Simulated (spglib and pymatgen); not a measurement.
The cell below is in an arbitrary setting: basis, origin, orientation and order of atoms are not standard.

```xyz
6
Lattice="5.5410 -2.0627 5.3172 -1.8059 -3.4215 -0.9351 3.2564 -6.0464 -1.1077" Properties=species:S:1:pos:R:3 pbc="T T T"
Al     2.6499    -6.7461    -1.0761
Al     0.1187    -5.4337    -0.9898
Si     2.9291    -9.3389    -0.5993
Si     6.1058    -9.6375     2.8293
Y      3.6565    -8.1034     1.9464
Y      2.1220    -4.8266     1.3913
```

**Question.** What is the symmetry of this crystal? Give space group, standard cell and sites.

**Answer.** Orthorhombic, point group mmm, Pearson symbol oS12; the primitive cell holds 6 atoms. Sites, in one of the equivalent choices of origin:

Space group Cmcm (No. 63); a = 3.9802 Å, b = 10.3386 Å, c = 5.7050 Å, α = β = γ = 90.00°

```csv
atom,site,symmetry,x,y,z
Y,4c,m2m,0.0000,0.6948,0.2500
Al,4a,2/m..,0.0000,0.0000,0.0000
Si,4c,m2m,0.0000,0.4017,0.2500
```

Structure: Materials Project mp-31080, relaxed with DFT. Analysis: spglib and pymatgen, 0.01 Å.
